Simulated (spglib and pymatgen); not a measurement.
## Nd2Ge3Pd structure problem

Nd2Ge3Pd: orthorhombic, a = 4.1690 Å, b = 4.3795 Å, c = 7.2738 Å, α = 90.00°, β = 90.00°, γ = 90.00°.

### Question
Give the spacings of the planes (0 3 -2) and (-1 3 -1) and the angle between them.

### Answer
d(0 3 -2) = 1.355 Å, d(-1 3 -1) = 1.354 Å, angle between normals 21.6°; both lie in the zone [323].

### Question
Give the spacings of the planes (-1 3 2) and (032) and the angle between them.

### Answer
d(-1 3 2) = 1.288 Å, d(032) = 1.355 Å, angle between normals 18.0°; both lie in the zone [0 2 -3].

### Question
Give the spacings of the planes (1 3 -1) and (012) and the angle between them.

### Answer
d(1 3 -1) = 1.354 Å, d(012) = 2.798 Å, angle between normals 63.3°; both lie in the zone [7 -2 1].

The structure is the DFT-relaxed one (GGA, GGA+U or r2SCAN) of Materials Project entry mp-1220340. Analysis: spglib and pymatgen, 0.01 Å.
